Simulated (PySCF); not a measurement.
PySCF input for WOCl2, SMILES [O]=[W]([Cl])[Cl] (connectivity only; charge and spin as stated), neutral, multiplicity 3, TDA-PBE/def2-SVPD. The structure is a stationary point at B3LYP-D3(BJ)/def2-SVP. The multiplicity is an assumed one; other spin states were not compared. The def2 effective core potentials stand for the cores of W; spin–orbit coupling is left out.

```python
import numpy as np
from pyscf import gto, scf, dft, tdscf

mol = gto.M(
    atom='''
    W    -0.00000000   -0.00000000    0.21483845
    O     0.00000001   -0.00000001    1.90434789
    Cl    0.00000000   -2.00717289   -0.91567142
    Cl    0.00000000    2.00717289   -0.91567141
    ''',
    basis='def2-SVPD',
    ecp={'W': 'def2-svp'},
    charge=0,
    spin=2,
    max_memory=1600,
    verbose=4,
)
mf = dft.UKS(mol, xc='pbe').density_fit(auxbasis='def2-universal-jkfit')
mf.grids.level = 3
mf.conv_tol = 1e-9
mf.max_cycle = 100
mf.kernel()
fine, coarse = mf.grids, dft.Grids(mol).set(level=1).build(with_non0tab=True)
for _ in range(3):  # follow internal instabilities
    mf.grids = coarse
    mo, _, stable, _ = mf.stability(return_status=True, nroots=4)
    mf.grids = fine
    if stable:
        break
    mf.kernel(mf.make_rdm1(mo, mf.mo_occ))
mf.grids = dft.Grids(mol).set(level=1).build(with_non0tab=True)  # coarser grid for the response kernel
td = tdscf.TDA(mf)
td.nstates = 10
td.conv_tol = 1e-4
td.positive_eig_threshold = 1e-6
td.kernel(x0=td.get_init_guess(mf, 15))
td.analyze(verbose=3)
```

Program output:

```
PySCF version 2.14.0

[INPUT] verbose = 4
[INPUT] num. atoms = 4
[INPUT] num. electrons = 56
[INPUT] charge = 0
[INPUT] spin (= nelec alpha-beta = 2S) = 2
[INPUT] symmetry False subgroup None
[INPUT] Mole.unit = angstrom
[INPUT] Symbol           X                Y                Z      unit          X                Y                Z       unit  Magmom
[INPUT]  1 W      0.000000000000   0.000000000000   0.214838450000 AA    0.000000000000   0.000000000000   0.405985831526 Bohr   0.0
[INPUT]  2 O      0.000000010000  -0.000000010000   1.904347890000 AA    0.000000018897  -0.000000018897   3.598695957993 Bohr   0.0
[INPUT]  3 Cl     0.000000000000  -2.007172890000  -0.915671420000 AA    0.000000000000  -3.793007046752  -1.730368203892 Bohr   0.0
[INPUT]  4 Cl     0.000000000000   2.007172890000  -0.915671410000 AA    0.000000000000   3.793007046752  -1.730368184994 Bohr   0.0

nuclear repulsion = 224.102868530297
number of shells = 44
number of NR pGTOs = 183
number of NR cGTOs = 112
basis = def2-SVPD
ecp = {'W': 'def2-svp'}


[settings echo left out]
init E= -1049.92667892694
  alpha nocc = 29  HOMO = -0.372122853783181  LUMO = -0.342309340880846
  beta  nocc = 27  HOMO = -0.524823870166524  LUMO = -0.391742514673543

WARN: HOMO -0.372122853783181 >= LUMO -0.391742514673543

cycle= 1 E= -1061.85603906505  delta_E= -11.9  |g|= 0.766  |ddm|= 5.19
  alpha nocc = 29  HOMO = -0.193700373981134  LUMO = -0.0448154150448349
  beta  nocc = 27  HOMO = -0.196772451301421  LUMO = -0.187091012471651
  HOMO = -0.193700373981  LUMO = -0.187091012472  gap/eV = 0.17985
cycle= 2 E= -1055.80268258074  delta_E= 6.05  |g|= 3.04  |ddm|= 2.63
  alpha nocc = 29  HOMO = -0.141155456657041  LUMO = -0.0634555426468907
  beta  nocc = 27  HOMO = -0.260591190477653  LUMO = -0.119575204466436
  HOMO = -0.141155456657  LUMO = -0.119575204466  gap/eV = 0.58723
cycle= 3 E= -1062.04114198235  delta_E= -6.24  |g|= 0.346  |ddm|= 2.47
  alpha nocc = 29  HOMO = -0.240819650254989  LUMO = -0.165524167145856
  beta  nocc = 27  HOMO = -0.329331309748919  LUMO = -0.20729297381296
  HOMO = -0.240819650255  LUMO = -0.207292973813  gap/eV = 0.91231
cycle= 4 E= -1062.08169092745  delta_E= -0.0405  |g|= 0.216  |ddm|= 0.672
  alpha nocc = 29  HOMO = -0.203276156527453  LUMO = -0.112927409425652
  beta  nocc = 27  HOMO = -0.323674340346551  LUMO = -0.160137368787583
  HOMO = -0.203276156527  LUMO = -0.160137368788  gap/eV = 1.17387
cycle= 5 E= -1062.09040377469  delta_E= -0.00871  |g|= 0.179  |ddm|= 0.411
  alpha nocc = 29  HOMO = -0.209201978908924  LUMO = -0.123458067003687
  beta  nocc = 27  HOMO = -0.312847803066098  LUMO = -0.170309861404333
  HOMO = -0.209201978909  LUMO = -0.170309861404  gap/eV = 1.05831
cycle= 6 E= -1062.11032412229  delta_E= -0.0199  |g|= 0.00682  |ddm|= 0.219
  alpha nocc = 29  HOMO = -0.208434992078359  LUMO = -0.122964590521949
  beta  nocc = 27  HOMO = -0.312038580819478  LUMO = -0.169284264315298
  HOMO = -0.208434992078  LUMO = -0.169284264315  gap/eV = 1.06535
cycle= 7 E= -1062.11035262743  delta_E= -2.85e-05  |g|= 0.00459  |ddm|= 0.0143
  alpha nocc = 29  HOMO = -0.208692666296141  LUMO = -0.122929524385224
  beta  nocc = 27  HOMO = -0.312145302976776  LUMO = -0.169241259499031
  HOMO = -0.208692666296  LUMO = -0.169241259499  gap/eV = 1.07353
cycle= 8 E= -1062.11036404434  delta_E= -1.14e-05  |g|= 0.00143  |ddm|= 0.00472
  alpha nocc = 29  HOMO = -0.208610737630227  LUMO = -0.122749441347606
  beta  nocc = 27  HOMO = -0.312148196441073  LUMO = -0.169039258231062
  HOMO = -0.20861073763  LUMO = -0.169039258231  gap/eV = 1.07679
cycle= 9 E= -1062.11036560491  delta_E= -1.56e-06  |g|= 0.000476  |ddm|= 0.00221
  alpha nocc = 29  HOMO = -0.208646710254582  LUMO = -0.122717243169671
  beta  nocc = 27  HOMO = -0.312165142296455  LUMO = -0.169029780284782
  HOMO = -0.208646710255  LUMO = -0.169029780285  gap/eV = 1.07803
cycle= 10 E= -1062.11036579387  delta_E= -1.89e-07  |g|= 0.000123  |ddm|= 0.000926
  alpha nocc = 29  HOMO = -0.208664780314583  LUMO = -0.122736922281359
  beta  nocc = 27  HOMO = -0.312167440587899  LUMO = -0.169046763619624
  HOMO = -0.208664780315  LUMO = -0.16904676362  gap/eV = 1.07806
cycle= 11 E= -1062.11036580461  delta_E= -1.07e-08  |g|= 2.66e-05  |ddm|= 0.000215
  alpha nocc = 29  HOMO = -0.208659249027522  LUMO = -0.122733326666505
  beta  nocc = 27  HOMO = -0.312165024807232  LUMO = -0.169042214130312
  HOMO = -0.208659249028  LUMO = -0.16904221413  gap/eV = 1.07803
cycle= 12 E= -1062.11036580486  delta_E= -2.51e-10  |g|= 2.2e-05  |ddm|= 4.71e-05
  alpha nocc = 29  HOMO = -0.208663628989525  LUMO = -0.122736030973654
  beta  nocc = 27  HOMO = -0.312164718108878  LUMO = -0.1690468247547
  HOMO = -0.20866362899  LUMO = -0.169046824755  gap/eV = 1.07803
Extra cycle  E= -1062.11036580129  delta_E= 3.58e-09  |g|= 9.72e-05  |ddm|= 7.53e-05
converged SCF energy = -1062.11036580129  <S^2> = 2.0138748  2S+1 = 3.0092356
tot grids = 26752
uhf_internal: lowest eigs of H = [0.46355467 0.50709094 0.52549324 0.52851795]
<class 'pyscf.df.df_jk.DFUKS'> wavefunction is stable in the internal stability analysis
tot grids = 26752
Overwritten attributes  positive_eig_threshold  of <class 'pyscf.tdscf.uks.TDA'>


******** <class 'pyscf.tdscf.uks.TDA'> for <class 'pyscf.df.df_jk.DFUKS'> ********
nstates = 10
deg_eia_thresh = 1.000e-03
wfnsym = None
conv_tol = 0.0001
eigh lindep = 1e-12
eigh level_shift = 0
eigh max_cycle = 100


Excitation energies (eV)
[1.62014226 2.58135968 2.67883598 3.00669123 3.77626366 3.89324498
 4.07066351 4.07748409 4.07778184 4.27852934]

** Excitation energies and oscillator strengths **
Excited State   1:      1.62014 eV    765.27 nm  f=0.0071
Excited State   2:      2.58136 eV    480.31 nm  f=0.0026
Excited State   3:      2.67884 eV    462.83 nm  f=0.0000
Excited State   4:      3.00669 eV    412.36 nm  f=0.0000
Excited State   5:      3.77626 eV    328.33 nm  f=0.0048
Excited State   6:      3.89324 eV    318.46 nm  f=0.0016
Excited State   7:      4.07066 eV    304.58 nm  f=0.0013
Excited State   8:      4.07748 eV    304.07 nm  f=0.0068
Excited State   9:      4.07778 eV    304.05 nm  f=0.0007
Excited State  10:      4.27853 eV    289.78 nm  f=0.0000
```

Self-consistency was reached.

Cost: about 70 core-seconds (a rough figure).
